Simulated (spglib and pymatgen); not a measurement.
Space group P-1 (No. 2); a = 6.811 Å, b = 7.042 Å, c = 7.741 Å, α = 83.53°, β = 81.30°, γ = 82.75°

```json
[
 {"atom": "Na", "site": "2i", "symmetry": "1", "x": "0.4665", "y": "0.3726", "z": "0.3383"},
 {"atom": "Ca", "site": "2i", "symmetry": "1", "x": "0.0128", "y": "0.7276", "z": "0.6382"},
 {"atom": "P", "site": "2i", "symmetry": "1", "x": "0.1677", "y": "0.2021", "z": "0.7233"},
 {"atom": "P", "site": "2i", "symmetry": "1", "x": "0.1887", "y": "0.6648", "z": "0.0538"},
 {"atom": "P", "site": "2i", "symmetry": "1", "x": "0.6151", "y": "0.1158", "z": "0.7212"},
 {"atom": "O", "site": "2i", "symmetry": "1", "x": "0.0846", "y": "0.0427", "z": "0.6544"},
 {"atom": "O", "site": "2i", "symmetry": "1", "x": "0.3774", "y": "0.1369", "z": "0.7897"},
 {"atom": "O", "site": "2i", "symmetry": "1", "x": "0.1720", "y": "0.3830", "z": "0.5965"},
 {"atom": "O", "site": "2i", "symmetry": "1", "x": "0.0429", "y": "0.2425", "z": "0.9124"},
 {"atom": "O", "site": "2i", "symmetry": "1", "x": "0.7651", "y": "0.3422", "z": "0.1411"},
 {"atom": "O", "site": "2i", "symmetry": "1", "x": "0.2139", "y": "0.4851", "z": "0.1756"},
 {"atom": "O", "site": "2i", "symmetry": "1", "x": "0.3106", "y": "0.8288", "z": "0.1039"},
 {"atom": "O", "site": "2i", "symmetry": "1", "x": "0.6595", "y": "0.2663", "z": "0.5699"},
 {"atom": "O", "site": "2i", "symmetry": "1", "x": "0.3196", "y": "0.0923", "z": "0.2989"}
]
```

Task: Generate every atomic position in the conventional cell.

Result: 28 atoms, in fractional coordinates:

```csv
atom,x,y,z
Na,0.4665,0.3726,0.3383
Na,0.5335,0.6274,0.6617
Ca,0.0128,0.7276,0.6382
Ca,0.9872,0.2724,0.3618
P,0.1677,0.2021,0.7233
P,0.8323,0.7979,0.2767
P,0.1887,0.6648,0.0538
P,0.8113,0.3352,0.9462
P,0.3849,0.8842,0.2788
P,0.6151,0.1158,0.7212
O,0.0846,0.0427,0.6544
O,0.9154,0.9573,0.3456
O,0.3774,0.1369,0.7897
O,0.6226,0.8631,0.2103
O,0.1720,0.3830,0.5965
O,0.8280,0.6170,0.4035
O,0.0429,0.2425,0.9124
O,0.9571,0.7575,0.0876
O,0.2349,0.6578,0.8589
O,0.7651,0.3422,0.1411
O,0.2139,0.4851,0.1756
O,0.7861,0.5149,0.8244
O,0.3106,0.8288,0.1039
O,0.6894,0.1712,0.8961
O,0.3405,0.7337,0.4301
O,0.6595,0.2663,0.5699
O,0.3196,0.0923,0.2989
O,0.6804,0.9077,0.7011
```

Coordinates from mp-1020683 of the Materials Project (computed, not measured). By spglib and pymatgen, symprec 0.01 Å.
